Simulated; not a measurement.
## Sr2C (model cell, started as antifluorite): converging a phonon calculation

How do the frequencies of Sr2C (model cell, started as antifluorite) move with q mesh, k mesh and cutoff?

Method: DFT PBEsol, scalar-relativistic, plane waves, PAW.

The structure was built from a prototype and need not be the compound's stable phase.

## (1) The starting structure

The structure is cubic, space group Fm-3m (No. 225). Conventional cell: a = 6.614 Å, b = 6.614 Å, c = 6.614 Å, α = 90.00°, β = 90.00°, γ = 90.00°. C has 8 Sr at 2.86 Å nearest. Nearest to Sr lie 4 C at 2.86 Å. Farther neighbours are not listed.

Coordinates:

```cif
data_structure
_symmetry_space_group_name_H-M 'P 1'
_symmetry_Int_Tables_number 1
_cell_length_a 4.6766
_cell_length_b 4.6766
_cell_length_c 4.6766
_cell_angle_alpha 60.000
_cell_angle_beta 60.000
_cell_angle_gamma 60.000
_cell_volume 72.32
loop_
_atom_site_label
_atom_site_type_symbol
_atom_site_fract_x
_atom_site_fract_y
_atom_site_fract_z
_atom_site_occupancy
C1 C 0.00000 0.00000 0.00000 1
Sr2 Sr 0.25000 0.25000 0.25000 1
Sr3 Sr 0.75000 0.75000 0.75000 1
```

## (2) Relaxing to small forces for the phonons

Phonons need a cell at rest on their own settings, so the relaxation is repeated with tight tolerances on forces and stress on the k mesh and occupations of the first response run.

File input.yaml:

```yaml
crystal:
  lattice:
    - [0.0, 3.3068311897, 3.3068311897]
    - [3.3068311897, 0.0, 3.3068311897]
    - [3.3068311897, 3.3068311897, 0.0]
  atoms:
    - { symbol: C, position: [0.0, 0.0, 0.0] }
    - { symbol: Sr, position: [0.25, 0.25, 0.25] }
    - { symbol: Sr, position: [0.75, 0.75, 0.75] }
kpoints:
  mp_grid: { grid: [12, 12, 12] }
hamiltonian:
  xc: pbesol
scf:
  occupations: { method: methfessel_paxton, width: 0.2 }
output:
  forces: true
  stress: true
  eigenvalues: true
relax:
  adjacent_minimum: "off"
  f_tol: 0.001
  max_steps: 60
  cell: { stress_tol: 0.01 }
```

On the command line:

```
$ dft run input.yaml --threads 8 --pin off --max-ram 14336MiB --backend cpu --events-out ev --progress --plain --runs-dir out
```

Numbers of over 12 decimals in the logs are rounded to 6 here.

The log of the run:

```text
Engine: dft, aarch64-unknown-linux-gnu
Pseudopotentials: kind: paw
Pseudopotential: C, paw, valence charge 4, recommended cutoff 420 eV (normal), C.paw
Pseudopotential: Sr, paw, valence charge 10, recommended cutoff 420 eV (normal), Sr.paw
Functional definition: PBEsol
  exchange = pbesol_x
  correlation = pbesol_c
Crystal: 3 atoms, lattice volume = 72.321 Å³
[...]
F+E_penalty+E_count = -7229.37910705 eV   max|allowed force component| = 3.886e-16 eV/Å   (the final SCF, on the basis selected at the relaxed cell)
  cell:  # Å, volume = 72.4424 Å³
    - [0, 3.308676, 3.308676]
    - [3.308676, 0, 3.308676]
    - [3.308676, 3.308676, 0]
  atoms:
    - { symbol: C, position: [0, 0, 0] }
    - { symbol: Sr, position: [0.250000, 0.250000, 0.250000] }
    - { symbol: Sr, position: [0.750000, 0.750000, 0.750000] }
[key lines of the parts left out:]
SCF converged after 6 iterations
Free energy (F): -7229.379107 eV
Fermi energy:    8.628725 eV
P = ⅓ Tr σ = 0.0009 GPa (0.009 kbar)
```

Wall time 3.6 s (8 threads of Arm Neoverse V1, shared host); peak memory 0.44 GiB.

Little changed from the start: no atom moved by 0.005 Å and no cell edge by 0.1 %.

Numbers from this step:

* pressure: 8.75e-4 GPa
* volume per atom: 24.15 Å³
* gap on the k-mesh: 0 eV

The forces vanish by symmetry and the pressure is 0.001 GPa, within the tolerances set. The cell now holds 24.15 Å³/atom.

## (3) The dispersion

Stability and thermal properties need the whole zone. Linear response on a 4×4×4 q mesh gives force constants as far as a supercell of that size would.

File input.yaml:

```yaml
crystal:
  lattice:
    - [0.0, 3.3086757633, 3.3086757633]
    - [3.3086757633, 0.0, 3.3086757633]
    - [3.3086757633, 3.3086757633, 0.0]
  atoms:
    - { symbol: C, position: [0.0, 0.0, 0.0] }
    - { symbol: Sr, position: [0.25, 0.25, 0.25] }
    - { symbol: Sr, position: [0.75, 0.75, 0.75] }
kpoints:
  mp_grid: { grid: [12, 12, 12] }
hamiltonian:
  xc: pbesol
scf:
  occupations: { method: methfessel_paxton, width: 0.2 }
output:
  eigenvalues: true
phonons:
  method: dfpt
  qmesh: [4, 4, 4]
  temperatures: { t_max: 1000, t_step: 50 }
  qpath:
    path:
      - [[0.0, 0.0, 0.0], [0.5, 0.0, 0.5], [0.625, 0.25, 0.625]]
      - [[0.375, 0.375, 0.75], [0.0, 0.0, 0.0], [0.5, 0.5, 0.5], [0.5, 0.25, 0.75], [0.5, 0.0, 0.5]]
    npoints: 10
```

The log of the run:

```text
Warning: phonons: the dynamical matrix that this run interpolates holds no multipole term above the dipole-dipole one, and a site of this crystal is no centre of inversion, so its interpolated transverse optical and acoustic branches and sound speeds can stay off near Gamma, and the density of states and the thermodynamics with them. What a run solves at a wave vector of phonons.qpoints, Gamma apart, where the deck admits one, is free of this, and under fd what a larger phonons.supercell samples
[...]
Crystal: 3 atoms, lattice volume = 72.442 Å³
Basis set: ecut = 420 eV, 1411 PW (Γ), exchange–correlation on 64×64×64 points (8 copies of the dense FFT grid, shifted against one another)
Bands: 16, of which v1, the nominal top of the filled ones, is band 12 counted from 1 (11 counted from 0)
Symmetry: 48 space group operations
k-points: 72 of 1728
[...]
SCF iter   1: F=—  HF=-7229.381237 eV  |F-HF|=—  |Δ(HF+E_count)|=         —  Δρ=5.02e-3  dr2=2.70e-2  ethr=1.77e-3  ⟨swp⟩=8.7  Hψ=7403  notcnv=0
[...]
SCF iter  10: F=-7229.379107 eV  HF=-7229.379107 eV  |F-HF|=2.73e-12  |Δ(HF+E_count)|=  1.00e-11  S|Δr|=    0.00e0  Δρ=1.89e-8  dr2=2.27e-13  ethr=1.00e-12  ⟨swp⟩=6.0  Hψ=5364  notcnv=0
SCF 1 converged in 10 iterations: F = -7229.379107 eV  dr2 = 2.27e-13
[...]
SCF iter   5: F=-7229.379107 eV  HF=-7229.379107 eV  |F-HF|=9.09e-13  |Δ(HF+E_count)|=  3.64e-12  S|Δr|=    0.00e0  Δρ=5.66e-8  dr2=2.43e-12  ethr=1.00e-12  ⟨swp⟩=3.5  Hψ=3081  notcnv=0
SCF 2 converged in 5 iterations: F = -7229.379107 eV  dr2 = 2.43e-12
phonons: the bands overlap, so this run is a metal and interpolates without the dipole-dipole term. If the crystal is really an insulator or semiconductor, its LO-TO splitting is missing
NSCF: frozen V_eff on 72 k-points
[...]
DFPT response loops at q = (0, 0, 0) (fractional): preconditioner auto → Kerker (q_TF=auto, 2.269 Å⁻¹) (partly filled bands, converged f_vac=0.000); β = 1.00, the filter's whole step (`scf.mixing.beta` (0.50) is not read by the response loops under this deck's `scf.mixing.preconditioner`; to damp them name `kerker` or `kerker_dos`, under which they read `scf.mixing.beta`, and type it under 1.00, their step now; both keys bind the ground state too); Broyden in place of MSR1
[...]
SCF converged after 10 iterations
[...]
Free energy (F): -7229.379107 eV
[...]
Internal energy: -7229.382483 eV  (E = F + TS)
E sigma→0 (E₀):  -7229.379951 eV
Entropy (-TS):   0.003376 eV (1.125 meV/atom)
Fermi energy:    8.628725 eV
[...]
--- Band table (eV; the first three rows and the last of 72) ---
  k-point 0: bands = [... 8 lower, 0.3454, 7.1154, 7.1154, 7.1154, 8.6284, 9.8639, 9.8639, 13.9440]
  k-point 1: bands = [... 8 lower, 0.3894, 6.9636, 7.1647, 7.1647, 8.9686, 9.9285, 9.9285, 13.6104]
  k-point 2: bands = [... 8 lower, 0.5069, 6.7560, 7.3055, 7.3055, 9.7096, 10.1184, 10.1184, 12.9443]
  k-point 71: bands = [... 8 lower, 1.0303, 7.5313, 7.5313, 8.4921, 8.7803, 11.3557, 11.3557, 12.6163]
--- Phonons (Γ-DFPT): 2 representative perturbations + reference (Σ response iterations 6) ---
  ASR residual: 6.586e-6 → 0.000e0 eV/Å²; symmetrization residual: 3.889e-7 eV/Å²
  ASR residual per site (eV/Å²): 6.59e-6 6.09e-6 6.09e-6
  Γ frequencies (cm⁻¹): 0.00 0.00 0.00 127.67 127.67 127.67 203.10 203.10 203.10
--- Phonons (arbitrary-q DFPT): 8 irreducible q on the 4×4×4 mesh ---
  q = [0.0000, 0.0000, 0.0000] (star 1, of the zone-centre solve; hermiticity 2.55e-7, symmetrization 1.59e-14): -0.00 -0.00 0.00 127.67 127.67 127.67 203.10 203.10 203.10
  q = [0.0000, 0.0000, 0.2500] (star 8, 2 solved perturbations on 936 of 1728 k-point pairs; hermiticity 2.67e-7, symmetrization 3.87e-9): 61.30 61.30 68.00 121.75 123.28 123.28 201.35 201.35 262.56
[...]
q = [0.0000, 0.2500, 0.2500] (star 6, 4 solved perturbations in 1608 linear systems a pass and spin channel, the states on 510 of 1728 k-point pairs; hermiticity 2.34e-7, symmetrization 4.14e-9): 30.92 30.92 88.31 114.85 126.36 126.36 200.31 200.31 276.31
[...]
sum rule: each row above includes the acoustic sum rule's correction from the zone centre's row sums; it moved no ω² by more than (0.39 cm⁻¹)²
  mesh force constants: q→R imaginary residual 7.95e-18; ASR residual 6.586e-6 → 0.000e0 eV/Å²; symmetrization residual 1.776e-15 eV/Å²
  interpolated dispersion: 62 rows × 9 modes
  density of states and harmonic sums: on the 16×16×16 q-mesh, interpolated from the force constants of a 4×4×4 supercell (no non-analytic term)
  largest difference from the sums on the solved wave vectors: F 2.77e-2 eV, S 3.37e-5 and C_V 5.94e-6 eV/K
  zero-point energy: 0.078683 eV/cell   skipped modes (ω ≤ 0): 23, of them read as no rigid motion or as one in doubt: 20 (1.179e-1 modes/cell left out, lowest -39.48 cm⁻¹)   left out of the sums: 1.32e-2 of the cell's modes: C_V's classical limit lies that fraction below 3 k_B per atom; for a crystal, a wire or a layer, F and S can be off by more, and a phonons.interpolated_qmesh denser along its periods is the remedy for the sampling
```

The job ended after 4.3 min (8 threads; peak memory 4.2 GiB).

This step gave:

```
sum-rule residual before enforcement                    : 6.59e-6 eV/Å²
lowest frequency on the path                            : -39.48 cm⁻¹
point group                                             : m-3m
highest frequency on the path or at a solved wavevector : 331 cm⁻¹
highest optical mode at the zone centre (no LO-TO term) : 203.1 cm⁻¹
lowest optical zone-centre mode                         : 127.7 cm⁻¹
lowest mode on the q mesh (acoustic modes at Γ apart)   : -39.48 cm⁻¹
```

Frequencies (cm⁻¹) solved at each irreducible wavevector; negative means imaginary. Frequencies by wavevector, by row:

```csv
q in reciprocal lattice units,star,mode 1,mode 2,mode 3,mode 4,mode 5,mode 6,mode 7,mode 8,mode 9
0 0 0,1,0,0,0,127.7,127.7,127.7,203.1,203.1,203.1
0 0 0.25,8,61.3,61.3,68,121.8,123.3,123.3,201.3,201.3,262.6
0 0 -0.5,4,96.2,99.5,99.5,116.3,116.3,125.5,191.3,191.3,319.9
0 0.25 0.25,6,30.9,30.9,88.3,114.8,126.4,126.4,200.3,200.3,276.3
0 0.25 -0.5,24,46.5,68,69.7,124.2,127,149.9,178.3,223.5,306.9
0 0.25 -0.25,12,37.7,95.3,101,111.8,112.2,146.4,171,248.2,289.1
0 -0.5 -0.5,3,-39.5,51.3,51.3,101.5,101.5,162.1,175.3,175.3,331
0.25 -0.5 -0.25,6,-18,38.7,105.7,105.7,121,160.3,180.1,277.2,277.2
```

Interpolated from a 4×4×4 q mesh. Phonon branches along the path, in cm⁻¹:

```csv
point,branch 1,branch 2,branch 3,branch 4,branch 5,branch 6,branch 7,branch 8,branch 9
Γ,0,0,0,128,128,128,203,203,203
halfway,31,31,88,115,126,126,200,200,276
X,-40,51,51,102,102,162,175,175,331
halfway,-36,56,57,107,115,162,173,190,327
U,-22,68,70,118,126,161,168,233,311
jump to K,-22,68,70,118,126,161,168,233,311
halfway,37,88,91,107,113,138,186,222,276
Γ,0,0,0,128,128,128,203,203,203
halfway,61,61,68,122,123,123,201,201,263
L,96,100,100,116,116,126,191,191,320
halfway,54,66,102,110,133,147,176,245,300
W,-18,39,106,106,121,160,180,277,277
halfway,-32,47,73,111,119,162,177,205,321
X,-40,51,51,102,102,162,175,175,331
```

The phonon branches as a text plot (rows in cm⁻¹):

```
    323 |         *******                       ****          ***
    308 |        *       **                    *    **      **
    292 |       *          * ***              *       ***  *
    277 |      *            *   *            *           **
    262 |    **            * **  *          *          **  *
    246 |                                  *          *
    231 |   *            **    *  **      *          *      *
    215 |  *                    ******   *          *        *
    200 |********       *        ***************  **          *
    184 |        ***  **       **               ******   ***** *
    169 |           ***********                       ***    ****
    153 |         ***    ******                       *******
    138 |       **             *****                ****
    123 |*********     ********  ********************   *******
    107 |   ****  *******      ***               *  ******** ****
     92 |    ***            *** *             ******        *
     76 |   *   *         **     *           **     **       *
     61 |              ****       **       **        ***      **
     45 |  *     ******        *    *     **           **********
     30 | *  ****           *** *****    **             *
     15 | ***     **       *        **  *
     -1 |*                            **
    -16 |                 *                              ***
    -32 |           ******                                  *****
         Γ           X  U|K            Γ         L        W     X
```

Symmetry leaves 8 wavevectors to solve. The lowest mode among them, the acoustic zeros apart, lies at q = (0, -0.5, -0.5) and is imaginary, 39.5i cm⁻¹, so the energy falls along it.

## (4) Another q mesh, q mesh 2×2×2

The q mesh is changed to 2×2×2, to see how far the force constants must reach.

Changes to input.yaml since step 3:

```diff
@@ -19,3 +19,3 @@
   method: dfpt
-  qmesh: [4, 4, 4]
+  qmesh: [2, 2, 2]
   temperatures: { t_max: 1000, t_step: 50 }
```

The log of the run:

```text
[...]
Crystal: 3 atoms, lattice volume = 72.442 Å³
Basis set: ecut = 420 eV, 1411 PW (Γ), exchange–correlation on 64×64×64 points (8 copies of the dense FFT grid, shifted against one another)
Bands: 16, of which v1, the nominal top of the filled ones, is band 12 counted from 1 (11 counted from 0)
Symmetry: 48 space group operations
k-points: 72 of 1728
[...]
k-point 71: bands = [... 8 lower, 1.0303, 7.5313, 7.5313, 8.4921, 8.7803, 11.3557, 11.3557, 12.6163]
[...]
ASR residual: 6.586e-6 → 0.000e0 eV/Å²; symmetrization residual: 3.889e-7 eV/Å²
  ASR residual per site (eV/Å²): 6.59e-6 6.09e-6 6.09e-6
  Γ frequencies (cm⁻¹): 0.00 0.00 0.00 127.67 127.67 127.67 203.10 203.10 203.10
--- Phonons (arbitrary-q DFPT): 3 irreducible q on the 2×2×2 mesh ---
[...]
interpolated dispersion: 62 rows × 9 modes
[...]
[key lines of the parts left out:]
SCF converged after 10 iterations
Free energy (F): -7229.379107 eV
Fermi energy:    8.628725 eV
```

Run time: 39 s. Hardware: 8 threads; peak memory 1.5 GiB.

Frequencies (cm⁻¹) solved at each irreducible wavevector; negative means imaginary. Frequencies by wavevector, by row:

```
q in reciprocal lattice units  star  mode 1  mode 2  mode 3  mode 4  mode 5  mode 6  mode 7  mode 8  mode 9
                        0 0 0     1       0       0       0   127.7   127.7   127.7   203.1   203.1   203.1
                     0 0 -0.5     4    96.2    99.5    99.5   116.3   116.3   125.5   191.3   191.3   319.9
                  0 -0.5 -0.5     3   -39.5    51.3    51.3   101.5   101.5   162.1   175.3   175.3     331
```

## (5) Another q mesh, q mesh 3×3×3

The q mesh is changed to 3×3×3, to see how far the force constants must reach.

Changes to input.yaml since step 4:

```diff
@@ -19,3 +19,3 @@
   method: dfpt
-  qmesh: [2, 2, 2]
+  qmesh: [3, 3, 3]
   temperatures: { t_max: 1000, t_step: 50 }
```

The log of the run:

```text
[...]
Crystal: 3 atoms, lattice volume = 72.442 Å³
Basis set: ecut = 420 eV, 1411 PW (Γ), exchange–correlation on 64×64×64 points (8 copies of the dense FFT grid, shifted against one another)
Bands: 16, of which v1, the nominal top of the filled ones, is band 12 counted from 1 (11 counted from 0)
Symmetry: 48 space group operations
k-points: 72 of 1728
[...]
k-point 71: bands = [... 8 lower, 1.0303, 7.5313, 7.5313, 8.4921, 8.7803, 11.3557, 11.3557, 12.6163]
[...]
ASR residual: 6.586e-6 → 0.000e0 eV/Å²; symmetrization residual: 3.889e-7 eV/Å²
  ASR residual per site (eV/Å²): 6.59e-6 6.09e-6 6.09e-6
  Γ frequencies (cm⁻¹): 0.00 0.00 0.00 127.67 127.67 127.67 203.10 203.10 203.10
--- Phonons (arbitrary-q DFPT): 4 irreducible q on the 3×3×3 mesh ---
[...]
interpolated dispersion: 62 rows × 9 modes
[...]
[key lines of the parts left out:]
SCF converged after 10 iterations
Free energy (F): -7229.379107 eV
Fermi energy:    8.628725 eV
```

Run time: 1.8 min. Hardware: 8 threads; peak memory 2.5 GiB.

This step gave:

```
lowest frequency on the path                            : -44.04 cm⁻¹
highest frequency on the path or at a solved wavevector : 338.5 cm⁻¹
lowest mode on the q mesh (acoustic modes at Γ apart)   : 14.87 cm⁻¹
```

Frequencies (cm⁻¹) solved at each irreducible wavevector; negative means imaginary. Frequencies by wavevector, by row:

```csv
q in reciprocal lattice units,star,mode 1,mode 2,mode 3,mode 4,mode 5,mode 6,mode 7,mode 8,mode 9
0 0 0,1,0,0,0,127.7,127.7,127.7,203.1,203.1,203.1
0 0 0.3333,8,79.8,79.8,84.5,120.7,120.7,121.5,197.9,197.9,299.4
0 0.3333 0.3333,6,39.4,39.4,55.9,120.5,120.5,142,187.9,187.9,307.5
0 0.3333 -0.3333,12,14.9,77.2,80.9,122.4,125.8,157.1,162.9,263.2,292.8
```

## (6) Another k mesh, k-mesh 4×4×4, q mesh 2×2×2

The k mesh is changed to 4×4×4 on a small fixed q mesh, to find the coarsest that serves.

Changes to input.yaml since step 5:

```diff
@@ -10,3 +10,3 @@
 kpoints:
-  mp_grid: { grid: [12, 12, 12] }
+  mp_grid: { grid: [4, 4, 4] }
 hamiltonian:
@@ -19,3 +19,3 @@
   method: dfpt
-  qmesh: [3, 3, 3]
+  qmesh: [2, 2, 2]
   temperatures: { t_max: 1000, t_step: 50 }
```

The log of the run:

```text
[...]
Crystal: 3 atoms, lattice volume = 72.442 Å³
Basis set: ecut = 420 eV, 1411 PW (Γ), exchange–correlation on 64×64×64 points (8 copies of the dense FFT grid, shifted against one another)
Bands: 16, of which v1, the nominal top of the filled ones, is band 12 counted from 1 (11 counted from 0)
Symmetry: 48 space group operations
k-points: 8 of 64
[...]
SCF iter   1: F=—  HF=-7229.402447 eV  |F-HF|=—  |Δ(HF+E_count)|=         —  Δρ=7.34e-3  dr2=7.43e-2  ethr=1.77e-3  ⟨swp⟩=8.6  Hψ=828  notcnv=0
[...]
SCF iter   9: F=-7229.394410 eV  HF=-7229.394410 eV  |F-HF|=1.82e-12  |Δ(HF+E_count)|=  6.00e-11  S|Δr|=    0.00e0  Δρ=1.11e-7  dr2=7.97e-12  ethr=1.00e-12  ⟨swp⟩=5.8  Hψ=703  notcnv=0
SCF 1 converged in 9 iterations: F = -7229.394410 eV  dr2 = 7.97e-12
[...]
SCF iter   4: F=-7229.394410 eV  HF=-7229.394410 eV  |F-HF|=1.82e-12  |Δ(HF+E_count)|=  1.73e-11  S|Δr|=    0.00e0  Δρ=6.93e-8  dr2=4.09e-12  ethr=1.00e-12  ⟨swp⟩=2.8  Hψ=436  notcnv=0
SCF 2 converged in 4 iterations: F = -7229.394410 eV  dr2 = 4.09e-12
k-points: 13 of 64 (irreducible under 8 space group operations, time reversal used)
[...]
SCF iter   7: F=-7229.391046 eV  HF=-7229.391046 eV  |F-HF|=3.64e-12  |Δ(HF+E_count)|=  2.91e-11  Δρ=8.13e-8  dr2=1.70e-12  ethr=1.00e-12  ⟨swp⟩=2.2  Hψ=402  notcnv=0
WARN: a fill by count may have filled part of one level: at k-index 11 the highest filled band, 8.610067 eV, and the lowest empty band, 8.610067 eV, stand 1.066e-14 eV apart, within the solve's uncertainty, 1.000e-5 eV. If they are one level, whatever splits it, however little, can move the result. A smearing (`scf.occupations.method` with a `width`) well over the split that the run's distortions make, where the deck [...]
SCF 3 converged in 7 iterations: F = -7229.391046 eV  dr2 = 1.70e-12
[...]
WARN: eigensolver did not converge in 5 slots of this pass, the one above among them; of largest residual over every band (k=7): 1 band(s) unlocked (lowest unlocked band 15, counted from 0; max residual 7.08e-3 eV among the unlocked bands, 7.08e-3 eV over every band); of lowest unlocked band (k=3): band 15
[...]
SCF converged after 9 iterations
[...]
Free energy (F): -7229.394410 eV
[...]
Internal energy: -7229.393396 eV  (E = F + TS)
E sigma→0 (E₀):  -7229.394156 eV
Entropy (-TS):   -0.001014 eV (-0.338 meV/atom)
Fermi energy:    8.612267 eV
Step filling:    the computed levels leave a gap of 0.0000 eV = 0.0 smearing widths at the electron count; against every level under it full and every level over it empty, smearing changes F+E_penalty+E_count by -3.321 meV and its σ→0 estimate by -3.068 meV
[...]
--- Band table (eV; the first three rows and the last of 8) ---
  k-point 0: bands = [... 8 lower, 0.2936, 7.0835, 7.0835, 7.0835, 8.6245, 9.8595, 9.8595, 13.9190]
  k-point 1: bands = [... 8 lower, 0.6060, 6.6697, 7.4791, 7.4791, 10.4166, 10.4166, 10.4749, 12.3804]
  k-point 2: bands = [... 8 lower, 0.8834, 6.9910, 7.9732, 7.9732, 10.6081, 11.3690, 11.3690, 12.4127]
  k-point 7: bands = [... 8 lower, 0.9732, 7.4984, 7.4984, 8.4652, 8.7690, 11.3447, 11.3447, 12.6135]
[...]
ASR residual: 7.591e-5 → 0.000e0 eV/Å²; symmetrization residual: 6.233e-7 eV/Å²
  ASR residual per site (eV/Å²): 7.59e-5 1.22e-5 1.22e-5
  Γ frequencies (cm⁻¹): 0.00 0.00 0.00 129.55 129.55 129.55 216.23 216.23 216.23
--- Phonons (arbitrary-q DFPT): 3 irreducible q on the 2×2×2 mesh ---
[...]
interpolated dispersion: 62 rows × 9 modes
[...]
```

It took 5 s on 8 threads; peak memory 0.54 GiB.

The run finished; it serves as a test, and its numbers are not taken as the result.

(Continued in part 2 of 3.)

[Logs are printed without paths, hosts, clocks, repeated set-up lines and the standing remarks that a program may print on its own settings, such as how far it seeks lower states.]

[Hosts, paths, dates, database ids (printed as entryN), source tags and the programs' standing remarks are cut or masked in the printed files.]
